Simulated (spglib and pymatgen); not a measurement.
Space group P6₃/mmc (No. 194); a = b = 5.967 Å, c = 14.640 Å, α = β = 90.00°, γ = 120.00°

```csv
atom,site,symmetry,x,y,z
Ba,4f,3m.,0.6667,0.3333,0.0954
Ba,2b,-6m2,0.0000,0.0000,0.2500
Tb,2a,-3m.,0.0000,0.0000,0.0000
Ru,4f,3m.,0.3333,0.6667,0.1646
O,12k,.m.,0.1764,0.3529,0.0887
O,6h,mm2,0.0195,0.5098,0.2500
```

All O atoms are moved by 0.15 Å along [110], the rest is kept.

What space group results, and how do the sites split?

Orthorhombic, point group mm2 (order 4, from 24), Pearson symbol oS60. Geometry alone; nothing is said of energy. Sites in one of the equivalent settings:

Space group Ama2 (No. 40); a = 14.6400 Å, b = 10.3347 Å, c = 5.9667 Å, α = β = γ = 90.00°

```csv
atom,site,symmetry,x,y,z
Ba,8c,1,0.0954,0.1667,0.5000
Ba,4b,m..,0.2500,0.0000,0.0000
Tb,4a,..2,0.0000,0.0000,0.0000
Ru,8c,1,0.1646,0.3333,0.0000
O,8c,1,0.0887,0.4118,0.2605
O,8c,1,0.5887,0.0882,0.2898
O,8c,1,0.0887,0.1764,0.0251
O,4b,m..,0.2500,0.2549,0.2605
O,4b,m..,0.7500,0.2451,0.2898
O,4b,m..,0.2500,0.4902,0.0251
```

Structure: Materials Project mp-6345, relaxed with DFT. By spglib and pymatgen, symprec 0.01 Å.
